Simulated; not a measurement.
Species: C4H12GaIN2, SMILES `C[N](C)[Ga]([I])[N](C)C` (C–N–Ga–I torsion -16°, I–Ga–N–C torsion 161°) (charge 0, multiplicity 1).

Question: Give a relaxed geometry from the program with PBE0-D3(BJ)/def2-SVP.

Answer: Several could match; the one computed here: the end point of this relaxation, one of several conformers (outside a Z-matrix the atoms follow the SMILES, hydrogens last).
Z-matrix (Å, degrees):
```
Ga
N 1 1.8182
C 2 1.4392 1 122.94
H 3 1.0999 2 111.06 1 0.20
H 3 1.1082 4 107.45 2 -122.35
H 3 1.1084 4 107.61 5 -114.98
C 2 1.4397 3 113.74 4 -177.14
H 7 1.0996 2 111.49 3 174.43
H 7 1.1082 8 107.00 2 121.87
H 7 1.1089 8 107.63 9 114.55
N 1 1.8183 2 124.80 3 164.00
C 11 1.4393 1 122.94 2 164.16
H 12 1.0999 11 111.07 1 -0.05
H 12 1.1082 13 107.46 11 -122.37
H 12 1.1084 13 107.61 14 -114.99
C 11 1.4397 12 113.72 13 -177.21
H 16 1.0996 11 111.49 12 174.65
H 16 1.1083 17 107.01 11 121.91
H 16 1.1089 17 107.63 18 114.55
I 1 2.4986 2 117.75 3 -16.03
```
